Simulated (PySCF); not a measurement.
Gas-phase reaction: CH₃NH₂ + (CH₃)₂Si + C₄H₁₀ (isobutane) ⇌ H₃SiN(CH₃)₂ + CH₃C(CH₃)₂CH₃

Energies from PySCF, thermal terms from the rigid-rotor harmonic-oscillator model, ideal gas at 1 bar. † marks an energy on the PBE0/def2-TZVP geometry and frequencies; other levels use their own. MP2 freezes the core. 6-31G* has spherical d functions here. All species are closed-shell singlets. B3LYP is the form with VWN-RPA correlation. No R ln 2 is added for the mirror-image form of (CH₃)₂Si. (CH₃)₂Si: computed as isolated molecules; such fragments, hydroxides, amides, oligomers or adducts are transient or little studied in the gas. MP2 isn't extrapolated to the basis-set limit; its ΔH°(298 K) is -215.7 kJ in def2-SVP and -199.6 kJ in def2-TZVPP. The harmonic model lacks anharmonicity and excited electronic states, which grow with temperature; levels with a mode under 35 cm⁻¹ are left out. Internal rotation in CH₃NH₂, (CH₃)₂Si, C₄H₁₀ (isobutane), H₃SiN(CH₃)₂, CH₃C(CH₃)₂CH₃ is treated as a harmonic vibration of one conformer, which makes the entropy rough.

```csv
level,"ΔE electronic, kJ","ΔH°(298 K), kJ","ΔS°(298 K), J/K","ΔG°(600 K), kJ"
B3LYP/6-31G*,-172,-177,-201,-57
M06-2X/def2-TZVP†,-179,-185,-197,-66
MP2/def2-SVP†,-210,-216,-197,-97
PBE/def2-TZVP†,-154,-160,-197,-42
ωB97M-V/def2-TZVP†,-174,-180,-197,-61
```
ΔH° is lowest at MP2/def2-SVP† and highest at PBE/def2-TZVP†. No reference value is set beside these.
